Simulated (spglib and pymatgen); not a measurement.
## Nb₄CoP in P4/mcc

Space group P4/mcc (No. 124); a = 6.1536 Å, b = 6.1536 Å, c = 5.0321 Å, α = 90.00°, β = 90.00°, γ = 90.00°

| atom | site | symmetry | x | y | z |
|---|---|---|---|---|---|
| Nb | 8m | m.. | 0.1593 | 0.3347 | 0.0000 |
| Co | 2a | 422 | 0.0000 | 0.0000 | 0.2500 |
| P | 2c | 422 | 0.5000 | 0.5000 | 0.2500 |

In the conventional cell, repeated periodically, the P atom at (0.5000, 0.5000, 0.2500) of the first cell is replaced by Sc; no atom relaxes.

Task: Give the symmetry of the changed crystal and its independent sites.

Result: Tetragonal, point group 422 (order 8, from 16), Pearson symbol tP12. Sites in one of the equivalent settings:

Space group P422 (No. 89); a = b = 6.154 Å, c = 5.032 Å, α = β = γ = 90.00°

```tsv
atom	site	symmetry	x	y	z
Nb	8p	1	0.3347	0.1593	0.2500
Co	1b	422	0.0000	0.0000	0.5000
Co	1a	422	0.0000	0.0000	0.0000
P	1d	422	0.5000	0.5000	0.5000
Sc	1c	422	0.5000	0.5000	0.0000
```

The structure is the DFT-relaxed one (GGA, GGA+U or r2SCAN) of Materials Project entry mp-21447. (spglib and pymatgen; tolerance 0.01 Å.)
